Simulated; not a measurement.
## Offsets and T(E) for CdS/MgS

Aim: the band alignment of CdS/MgS and what a thin layer of the second crystal passes. The lead is CdS zinc blende(001) and the layer set into it MgS zinc blende(001), on a common net of side 4.2 Å (+0.0 % and +4.2 % against typed lattice constants near PBE's). Layer spacings come from each crystal relaxed along the normal on that net, and the joins take bond lengths estimated from both crystals. The first steps treat the bulk crystals alone. r2SCAN has lattice constants of its own, so the true strain differs.

Program: an electronic-structure code. Level of theory: r2SCAN DFT, plane waves, PAW files, in the first sound run; inputs show where later runs differ. Results are calculated unless marked as measured.

## Step 1: Set-up

The structure is cubic, space group F-43m (No. 216). The conventional cell has a = 5.940 Å, b = 5.940 Å, c = 5.940 Å, α = 90.00°, β = 90.00°, γ = 90.00°. Cd has 4 S at 2.57 Å nearest. Nearest to S lie 4 Cd at 2.57 Å. Farther neighbours and most contacts between anions are not listed.

## Step 2: Relaxing along the normal, strain -0.0001, crystal CdS zinc blende(001)

The crystal is held to the common net and relaxed along the normal.

File input.yaml:

```yaml
crystal:
  lattice:
    - [4.2, 0.0, 0.0]
    - [0.0, 4.2, 0.0]
    - [0.0, 0.0, 5.9402121266]
  atoms:
    - { symbol: Cd, position: [0.0, 0.0, 0.0] }
    - { symbol: S, position: [0.5, 0.0, 0.25] }
    - { symbol: Cd, position: [0.5, 0.5, 0.5] }
    - { symbol: S, position: [0.0, 0.5, 0.75] }
kpoints:
  mp_grid: { grid: [6, 6, 4] }
scf:
  occupations: { method: fixed }
  max_iter: 120
hamiltonian:
  xc: r2scan
output: {}
relax:
  f_tol: 0.01
  max_steps: 40
  cell: { fix: [a, b, angles] }
```

On the command line:

```sh
$ dft run input.yaml --threads 4 --pin off --max-ram 10240MiB --backend cpu --events-out ev --progress --plain --runs-dir out
```

Numbers of over 12 decimals in the logs are rounded to 6 here.

Log:

```text
Engine: dft, aarch64-unknown-linux-gnu
Pseudopotentials: kind: paw
Pseudopotential: Cd, paw, valence charge 20, recommended cutoff 500 eV (meta_gga), Cd.paw
Pseudopotential: S, paw, valence charge 6, recommended cutoff 500 eV (meta_gga), S.paw
Functional definition: r2SCAN
  parameter k0 = 0.174
  parameter k1 = 0.065
  parameter a1 = 4.9479
  exchange = r2scan_x(k0 = k0, k1 = k1, a1 = a1)
  correlation = r2scan_c
Crystal: 4 atoms, lattice volume = 104.785 Å³
Basis set: ecut = 500 eV, 2701 PW (Γ), exchange–correlation on 128×128×180 points (64 copies of the dense FFT grid, shifted against one another)
Bands: 32, of which v1, the nominal top of the filled ones, is band 26 counted from 1 (25 counted from 0)
Symmetry: 16 space group operations
Space group: I-4m2 (ITA 119), of the structure as read, at distance tolerance 4.7e-5 Å
k-points: 30 of 144 (time reversal used)
Non-local potential: Cd, projectors of the file, l = 0: 3, l = 1: 2, l = 2: 2, l = 3: 1
Non-local potential: S, projectors of the file, l = 0: 2, l = 1: 2, l = 2: 2
PAW form: soft (Blöchl's): semilocal exchange-correlation on the pseudo side does not see the compensation charge
PAW frozen core: Cd, regenerated for the run's functional (the file was generated under x = pbe(κ = 0.804, μ = 0.219515), c = pbe(β = 0.066725))
PAW frozen core: S, regenerated for the run's functional (the file was generated under x = pbe(κ = 0.804, μ = 0.219515), c = pbe(β = 0.066725))
PAW one-centre angular grid: Cd, 590 points (default); XC on 160 Gauss nodes
PAW one-centre angular grid: S, 302 points (default); XC on 160 Gauss nodes
Initial density: superposition of atomic densities (neutral atoms: chi_scale 0, normalization atom), corrected by the library's trained network
Initial wavefunctions: pseudopotential atomic-orbital guess
Functional: x = r2scan, c = r2scan; τ floored in thin density (d = 2e-4 eV/Å³)
SCF iter   1: F=—  HF=-18351.180106 eV  |F-HF|=—  |Δ(HF+E_count)|=         —  Δρ=5.86e-3  dr2=1.88e-2  dr2_τ=3.09e-2  ethr=1.77e-3  ⟨swp⟩=5.0  Hψ=3263  notcnv=0  defer=117
preconditioner: auto → Resta (q_TF=auto, 2.428 Å⁻¹)  ε∞=4.2  [insulator: Δε(μ)=1.445 eV  Ē_g=12.173 eV  n_scr=28 (ndim 8)  ℏωp=21.8 eV  f_vac=0.147  ε∞_Penn≈4.2]
SCF iter   2: F=—  HF=-18351.198798 eV  |F-HF|=—  |Δ(HF+E_count)|=   1.87e-2  Δρ=3.33e-3  dr2=5.11e-3  dr2_τ=9.39e-4  ethr=3.62e-5  ⟨swp⟩=3.6  Hψ=2069  notcnv=0  defer=118
SCF iter   3: F=—  HF=-18351.200884 eV  |F-HF|=—  |Δ(HF+E_count)|=   2.09e-3  Δρ=6.73e-4  dr2=3.71e-4  dr2_τ=2.06e-5  ethr=9.82e-6  ⟨swp⟩=2.5  Hψ=1035  notcnv=0  defer=60
automatic band count: iteration 3 solves 30 bands in place of 32: the levels show a gap, and the empty bands left out lie too high to hold charge; the band table lists the bands solved (type scf.n_extra_bands for more)
SCF iter   4: F=—  HF=-18351.201026 eV  |F-HF|=—  |Δ(HF+E_count)|=   1.43e-4  Δρ=1.40e-4  dr2=2.58e-5  dr2_τ=1.15e-6  ethr=7.13e-7  ⟨swp⟩=2.9  Hψ=1668  notcnv=0  defer=56
SCF iter   5: F=—  HF=-18351.201021 eV  |F-HF|=—  |Δ(HF+E_count)|=   5.26e-6  Δρ=4.93e-5  dr2=3.42e-6  dr2_τ=9.89e-8  ethr=4.96e-8  ⟨swp⟩=2.0  Hψ=1380  notcnv=0  defer=3
SCF iter   6: F=—  HF=-18351.201022 eV  |F-HF|=—  |Δ(HF+E_count)|=   1.15e-6  Δρ=1.09e-5  dr2=1.91e-7  dr2_τ=6.84e-9  ethr=6.58e-9  ⟨swp⟩=2.8  Hψ=1580  notcnv=0  defer=6
SCF iter   7: F=-18351.201022 eV  HF=-18351.201022 eV  |F-HF|=1.27e-9  |Δ(HF+E_count)|=   1.13e-7  Δρ=2.35e-6  dr2=6.31e-9  dr2_τ=9.62e-10  ethr=1.92e-10  ⟨swp⟩=4.0  Hψ=3117  notcnv=0
SCF 1 converged in 7 iterations: F = -18351.201022 eV  dr2 = 6.31e-9
  greatest PAW one-centre occupation: 1.002 electrons in one spin orbital (limit 2), on the Cd atom at site 2 (counted from 0), in its partial waves of l = 1
relax step   1: F+E_penalty+E_count = -18351.20102239 eV  Δ(F+E_penalty+E_count) = +0.000e0 eV  max|allowed force component| = 1.388e-17 eV/Å  Δτ_max = 0.0000 Å  P = -1.776 GPa  Ω = 104.785 Å³  fix = [a, b, alpha, beta, gamma]  reactions: a -1.772, b -1.772 GPa  (7 SCF iters, dr2 threshold 1.00e-7 eV, accepted)
Crystal: 4 atoms, lattice volume = 102.423 Å³
Basis set: ecut = 500 eV, 2621 PW (Γ), exchange–correlation on 128×128×180 points (64 copies of the dense FFT grid, shifted against one another)
Initial density: handed on by an earlier stage of this run
Initial wavefunctions: those handed on with the density
iter 1 solved again at ethr=2.33e-6 eV; its pass at ethr=3.10e-3 eV (dr2=1.21e-3 eV) is discarded
SCF iter   1: F=—  HF=-18351.160074 eV  |F-HF|=—  |Δ(HF+E_count)|=         —  Δρ=1.39e-3  dr2=1.33e-3  dr2_τ=4.55e-2  ethr=2.33e-6  ⟨swp⟩=2.3  Hψ=4414  notcnv=0  defer=58
automatic band count: iteration 1 solves 30 bands in place of 32: the levels show a gap, and the empty bands left out lie too high to hold charge; the band table lists the bands solved (type scf.n_extra_bands for more)
preconditioner: auto → Resta (q_TF=auto, 2.437 Å⁻¹)  ε∞=4.7  [insulator: Δε(μ)=1.456 eV  Ē_g=11.379 eV  n_scr=28 (ndim 8)  ℏωp=22.0 eV  f_vac=0.136  ε∞_Penn≈4.7]
SCF iter   2: F=—  HF=-18351.216761 eV  |F-HF|=—  |Δ(HF+E_count)|=   5.67e-2  Δρ=8.21e-4  dr2=9.44e-4  dr2_τ=5.80e-5  ethr=2.33e-6  ⟨swp⟩=3.0  Hψ=1922  notcnv=0  defer=60
SCF iter   3: F=—  HF=-18351.216737 eV  |F-HF|=—  |Δ(HF+E_count)|=   2.33e-5  Δρ=4.81e-4  dr2=3.38e-4  dr2_τ=1.15e-5  ethr=1.81e-6  ⟨swp⟩=1.7  Hψ=1196  notcnv=0  defer=60
SCF iter   4: F=—  HF=-18351.216790 eV  |F-HF|=—  |Δ(HF+E_count)|=   5.31e-5  Δρ=1.37e-4  dr2=2.00e-5  dr2_τ=1.10e-6  ethr=6.50e-7  ⟨swp⟩=2.0  Hψ=1477  notcnv=0  defer=56
SCF iter   5: F=—  HF=-18351.216797 eV  |F-HF|=—  |Δ(HF+E_count)|=   6.16e-6  Δρ=8.74e-5  dr2=5.75e-6  dr2_τ=1.06e-7  ethr=3.84e-8  ⟨swp⟩=2.3  Hψ=1200  notcnv=0  defer=54
SCF iter   6: F=—  HF=-18351.216797 eV  |F-HF|=—  |Δ(HF+E_count)|=   6.85e-7  Δρ=4.03e-5  dr2=1.64e-6  dr2_τ=5.50e-8  ethr=1.11e-8  ⟨swp⟩=2.1  Hψ=1620  notcnv=0  defer=54
SCF iter   7: F=-18351.216797 eV  HF=-18351.216797 eV  |F-HF|=4.97e-8  |Δ(HF+E_count)|=   7.79e-8  Δρ=1.49e-5  dr2=2.24e-7  dr2_τ=4.83e-9  ethr=7.69e-10  ⟨swp⟩=3.0  Hψ=3390  notcnv=0
SCF 2 converged in 7 iterations: F = -18351.216797 eV  dr2 = 2.24e-7
relax step   2: F+E_penalty+E_count = -18351.21679724 eV  Δ(F+E_penalty+E_count) = -1.577e-2 eV  max|allowed force component| = 1.318e-16 eV/Å  Δτ_max = 0.0000 Å  P = -0.524 GPa  Ω = 102.423 Å³  energy of the carried Pulay correction = +6.988e-4 eV  fix = [a, b, alpha, beta, gamma]  reactions: a -0.660, b -0.660 GPa  (7 SCF iters, dr2 threshold 4.00e-7 eV, accepted)
Crystal: 4 atoms, lattice volume = 102.033 Å³
Basis set: ecut = 500 eV, 2589 PW (Γ), exchange–correlation on 128×128×180 points (64 copies of the dense FFT grid, shifted against one another)
iter 1 solved again at ethr=9.26e-8 eV; its pass at ethr=3.10e-3 eV (dr2=4.81e-5 eV) is discarded
SCF iter   1: F=—  HF=-18351.215744 eV  |F-HF|=—  |Δ(HF+E_count)|=         —  Δρ=2.54e-4  dr2=4.27e-5  dr2_τ=1.29e-3  ethr=9.26e-8  ⟨swp⟩=3.0  Hψ=4083  notcnv=0  defer=60
automatic band count: iteration 1 solves 30 bands in place of 32: the levels show a gap, and the empty bands left out lie too high to hold charge; the band table lists the bands solved (type scf.n_extra_bands for more)
preconditioner: auto → Resta (q_TF=auto, 2.438 Å⁻¹)  ε∞=4.8  [insulator: Δε(μ)=1.477 eV  Ē_g=11.390 eV  n_scr=28 (ndim 8)  ℏωp=22.1 eV  f_vac=0.137  ε∞_Penn≈4.8]
SCF iter   2: F=—  HF=-18351.217215 eV  |F-HF|=—  |Δ(HF+E_count)|=   1.47e-3  Δρ=1.36e-4  dr2=2.60e-5  dr2_τ=1.69e-6  ethr=8.21e-8  ⟨swp⟩=2.8  Hψ=1816  notcnv=0  defer=60
SCF iter   3: F=—  HF=-18351.217214 eV  |F-HF|=—  |Δ(HF+E_count)|=   1.50e-6  Δρ=8.15e-5  dr2=9.96e-6  dr2_τ=2.90e-7  ethr=5.00e-8  ⟨swp⟩=1.3  Hψ=1062  notcnv=0  defer=60
SCF iter   4: F=—  HF=-18351.217215 eV  |F-HF|=—  |Δ(HF+E_count)|=   1.81e-6  Δρ=2.41e-5  dr2=6.13e-7  dr2_τ=3.84e-8  ethr=1.92e-8  ⟨swp⟩=2.0  Hψ=1440  notcnv=0  defer=60
SCF iter   5: F=—  HF=-18351.217216 eV  |F-HF|=—  |Δ(HF+E_count)|=   1.54e-7  Δρ=1.54e-5  dr2=1.81e-7  dr2_τ=3.16e-9  ethr=3.08e-10  ⟨swp⟩=4.2  Hψ=3128  notcnv=0
SCF iter   6: F=-18351.217216 eV  HF=-18351.217216 eV  |F-HF|=1.20e-8  |Δ(HF+E_count)|=   2.12e-8  Δρ=6.78e-6  dr2=4.63e-8  dr2_τ=1.43e-9  ethr=3.08e-10  ⟨swp⟩=4.0  Hψ=2786  notcnv=0
SCF 3 converged in 6 iterations: F = -18351.217216 eV  dr2 = 4.63e-8
relax step   3: F+E_penalty+E_count = -18351.21721563 eV  Δ(F+E_penalty+E_count) = -4.184e-4 eV  max|allowed force component| = 5.638e-17 eV/Å  Δτ_max = 0.0000 Å  P = -0.305 GPa  Ω = 102.033 Å³  energy of the carried Pulay correction = +8.159e-4 eV  fix = [a, b, alpha, beta, gamma]  reactions: a -0.460, b -0.460 GPa  (6 SCF iters, dr2 threshold 1.60e-7 eV, accepted)
Initial wavefunctions: pseudopotential atomic-orbital guess (no wavefunctions were taken with the density)
iter 1 solved again at ethr=7.41e-8 eV; its pass at ethr=3.10e-3 eV (dr2=3.85e-5 eV) is discarded
SCF iter   1: F=—  HF=-18351.216489 eV  |F-HF|=—  |Δ(HF+E_count)|=         —  Δρ=4.77e-5  dr2=3.14e-7  dr2_τ=4.06e-6  ethr=7.41e-8  ⟨swp⟩=3.1  Hψ=5763  notcnv=0  defer=120
preconditioner: auto → Resta (q_TF=auto, 2.438 Å⁻¹)  ε∞=4.3  [insulator: Δε(μ)=1.480 eV  Ē_g=12.227 eV  n_scr=28 (ndim 8)  ℏωp=22.1 eV  f_vac=0.137  ε∞_Penn≈4.3]
SCF iter   2: F=—  HF=-18351.216494 eV  |F-HF|=—  |Δ(HF+E_count)|=   5.30e-6  Δρ=2.46e-5  dr2=8.56e-8  dr2_τ=1.05e-7  ethr=6.03e-10  ⟨swp⟩=3.0  Hψ=1665  notcnv=0  defer=103
SCF iter   3: F=—  HF=-18351.216494 eV  |F-HF|=—  |Δ(HF+E_count)|=   2.25e-7  Δρ=1.78e-6  dr2=1.62e-9  dr2_τ=6.32e-10  ethr=1.65e-10  ⟨swp⟩=2.0  Hψ=1440  notcnv=0  defer=103
SCF iter   4: F=—  HF=-18351.216494 eV  |F-HF|=—  |Δ(HF+E_count)|=  8.15e-10  Δρ=5.63e-7  dr2=2.26e-10  dr2_τ=3.31e-11  ethr=3.11e-12  ⟨swp⟩=2.3  Hψ=1609  notcnv=0  defer=103
SCF iter   5: F=-18351.216494 eV  HF=-18351.216494 eV  |F-HF|=1.82e-11  |Δ(HF+E_count)|=  9.09e-11  Δρ=1.45e-7  dr2=1.21e-11  dr2_τ=6.61e-12  ethr=1.00e-12  ⟨swp⟩=5.0  Hψ=3287  notcnv=0
SCF 4 converged in 5 iterations: F = -18351.216494 eV  dr2 = 1.21e-11
relax step   4: F+E_penalty+E_count = -18351.21649427 eV  Δ(F+E_penalty+E_count) = +7.214e-4 eV  max|allowed force component| = 5.985e-17 eV/Å  Δτ_max = 0.0000 Å  P = -0.311 GPa  Ω = 102.033 Å³  fix = [a, b, alpha, beta, gamma]  reactions: a -0.463, b -0.463 GPa  stress off target by 5.38e-3 GPa on what of the cell is left free  SCF on the basis re-selected at this cell (its energy is not comparable with the rows above)  (5 SCF iters)
basis re-selected at this cell: Δ(F+E_penalty+E_count) = +7.214e-4 eV, ΔP = -0.006 GPa vs the last step (what re-selecting the basis moved, of the pressure what is left beyond the Pulay correction that the steps carried, after the strain that the cell walked since its last selection, with what the two solves' SCF thresholds leave and, on support functions, any second-order correction that the steps lacked; it is no m [...]
SCF converged after 5 iterations
Free energy (F): -18351.216494 eV
Harris-Foulkes:  -18351.216494 eV  (|F-HF|=1.82e-11)
Internal energy: -18351.216494 eV  (E = F + TS)
E sigma→0 (E₀):  -18351.216494 eV
Fermi energy:    6.304239 eV
--- Per-component energies (eV) ---
  E_band       = -1084.618972
  E_kinetic    = 1223.161981
  E_local      = -8111.064699  (includes V_loc(G=0)·N_el)
  E_nonlocal   = 126.312572
  E_hartree    = 3723.523827
  E_xc         = -519.622519
  E_vxc        = -680.015549  (∫ρ·V_xc dr)
  E_paw        = -9431.877295  (= ΣΔE_a)
  E_vpaw       = -1133.509668  (= ΣTr[D̂ρ^β])
  E_aug_tail   = 0.000013  (compensation charges beyond the density's cutoff)
  E_vtau       = 43.448713  (kinetic-family band-sum trace: ∫τ·v_τ [+ j·A + Jᵃ·Aᵃ] dr)
  E_ewald      = -5360.301300
  E_core_change = -1.349075  (= ΣΔE_core)
  E_smearing   = -0.000000  (= −TS)
  E_closure    = 0.000000  (closes the sum)
  Σ components = -18351.216494   (vs F -18351.216494, Δ=0.00e0)
--- Forces (eV/Å), atoms counted from 1 ---
  atom   1  Cd    -0.00000000    -0.00000000     0.00000000
  atom   2  S      0.00000000     0.00000000    -0.00000000
  atom   3  Cd    -0.00000000    -0.00000000     0.00000000
  atom   4  S      0.00000000     0.00000000    -0.00000000
  max |Σ_I F_I| component: 4.51e-17 eV/Å
--- Stress (GPa, compression-positive) ---
       -0.463247      -0.000000      -0.000000
       -0.000000      -0.463247      -0.000000
       -0.000000      -0.000000      -0.005376
  P = ⅓ Tr σ = -0.3106 GPa (-3.106 kbar)
--- Relaxed structure (3 steps of the walk, 3 accepted, 1 SCFs on fresh bases) ---
  F+E_penalty+E_count = -18351.21649427 eV   max|allowed force component| = 5.985e-17 eV/Å   (the final SCF, on the basis selected at the relaxed cell)
  cell:  # Å, volume = 102.0326 Å³
    - [4.2, 0.0, 0]
    - [0.0, 4.2, 0]
    - [0, 0, 5.784161]
  atoms:
    - { symbol: Cd, position: [0, 0, 0] }
    - { symbol: S, position: [0.5, 0, 0.25] }
    - { symbol: Cd, position: [0.5, 0.5, 0.5] }
    - { symbol: S, position: [0, 0.5, 0.75] }
```

Wall time 14 s (4 threads of Arm Neoverse V2, shared host); peak memory 0.56 GiB.

The steps of the relaxation:

```csv
step,energy less that of the first step (eV),largest force component (eV/Å),pressure (GPa),volume (Å³)
1,0.0000,0.0000,-1.78,104.79
2,-0.0158,0.0000,-0.52,102.42
3,-0.0162,0.0000,-0.30,102.03
4*,-0.0155,0.0000,-0.31,102.03
```

Relaxation steps marked * repeat the geometry before them on a plane-wave basis chosen anew for their cell, so energy and pressure can jump there.

Forces are held to the 16 operations that the run works with; a distortion that breaks them can't arise in this run.

```csv
cell as run,before,after,change
a (Å),4.200,4.200,+0.0 %
b (Å),4.200,4.200,+0.0 %
c (Å),5.940,5.784,-2.6 %
volume (Å³/atom),26.20,25.51,-2.6 %
```

Final coordinates:

```xyz
4
Lattice="4.2000 0.0000 0.0000 0.0000 4.2000 0.0000 0.0000 0.0000 5.7842" Properties=species:S:1:pos:R:3 pbc="T T T"
Cd    0.0000    0.0000    0.0000
S     2.1000    0.0000    1.4460
Cd    2.1000    2.1000    2.8921
S     0.0000    2.1000    4.3381
```

This step gave:

```
free energy  : -18351.2165 eV
Fermi energy : 6.304 eV
pressure     : -0.3106 GPa
```

## Step 3: The bulk crystal and its band edges, strain -0.0001, crystal CdS zinc blende(001)

The band edges of this cell are searched, off the mesh as well.

input.yaml, as its differences from that of step 2:

```diff
@@ -4,3 +4,3 @@
     - [0.0, 4.2, 0.0]
-    - [0.0, 0.0, 5.9402121266]
+    - [0.0, 0.0, 5.7841607125]
   atoms:
@@ -12,2 +12,3 @@
   mp_grid: { grid: [6, 6, 4] }
+  band_path: { path: [VBM, CBM], npoints: 24 }
 scf:
@@ -17,6 +18,7 @@
   xc: r2scan
-output: {}
-relax:
-  f_tol: 0.01
-  max_steps: 40
-  cell: { fix: [a, b, angles] }
+output:
+  eigenvalues: true
+checkpoint:
+  write: CdS.run
+  compress: false
+  write_wavefunctions: false
```

Log:

```text
[...]
Crystal: 4 atoms, lattice volume = 102.033 Å³
Basis set: ecut = 500 eV, 2589 PW (Γ), exchange–correlation on 128×128×180 points (64 copies of the dense FFT grid, shifted against one another)
Bands: 32, of which v1, the nominal top of the filled ones, is band 26 counted from 1 (25 counted from 0)
Symmetry: 16 space group operations
[...]
k-points: 30 of 144 (time reversal used)
[...]
SCF iter   1: F=—  HF=-18351.193878 eV  |F-HF|=—  |Δ(HF+E_count)|=         —  Δρ=5.93e-3  dr2=1.88e-2  dr2_τ=3.16e-2  ethr=1.77e-3  ⟨swp⟩=5.0  Hψ=3269  notcnv=0  defer=117
[...]
SCF iter   7: F=-18351.216494 eV  HF=-18351.216494 eV  |F-HF|=2.26e-9  |Δ(HF+E_count)|=   1.06e-7  Δρ=2.28e-6  dr2=5.16e-9  dr2_τ=8.65e-10  ethr=1.92e-10  ⟨swp⟩=8.2  Hψ=3551  notcnv=0
SCF 1 converged in 7 iterations: F = -18351.216494 eV  dr2 = 5.16e-9
[...]
NSCF: frozen V_eff on 40 k-points
[...]
SCF converged after 7 iterations
Free energy (F): -18351.216494 eV
[...]
Internal energy: -18351.216494 eV  (E = F + TS)
E sigma→0 (E₀):  -18351.216494 eV
Fermi energy:    6.304217 eV
[...]
--- Band table (eV; the first three rows and the last of 30) ---
  k-point 0: bands = [... 22 lower, 4.3670, 6.2283, 6.2283, 6.3042, 7.7846, 10.0896, 10.8290, 13.3272, ... 2 higher]
  k-point 1: bands = [... 22 lower, 4.6094, 5.3447, 5.9115, 5.9115, 8.8840, 10.3421, 10.9241, 12.5730, ... 2 higher]
  k-point 2: bands = [... 22 lower, 5.2255, 5.2255, 5.2255, 5.2255, 10.2293, 10.2293, 11.4239, 11.4239, ... 2 higher]
  k-point 29: bands = [... 22 lower, 4.0660, 4.0660, 4.1289, 4.1289, 12.0600, 12.0600, 12.1540, 12.1540, ... 2 higher]
```

Wall time 13 s (4 threads); peak memory 0.55 GiB.

In the SCF lines HF is the Harris–Foulkes energy and dr2 the Hartree energy of the density residual, in eV; the loop may stop once dr2 is under the threshold and the program's other checks hold. Hψ counts applications of the Hamiltonian.

Numbers from this step:

| Quantity | Value |
| --- | --- |
| gap on the k-mesh | 1.480 eV |
| gap on path | 1.480 eV, by band count; negative where bands overlap |
| edge places on path | 0, 0 1/A along the path |

Levels at VBM (eV): -7.95, -7.95, -7.94, -7.73, -7.62, -7.62, -7.49, -7.48, -7.40, -7.02, -3.79, -1.94, -1.94, -0.08, -0.08, 0.00, 1.48, 3.79, 4.52, 7.02, 7.02, 7.03.

The searched edges give 1.48 eV, as on the mesh.

[end of part 1 of 4]

[Logs are printed without paths, hosts, clocks, repeated set-up lines and the standing remarks that a program may print on its own settings, such as how far it seeks lower states.]

[Hosts, paths, dates, database ids (printed as entryN), source tags and the programs' standing remarks are cut or masked in the printed files.]
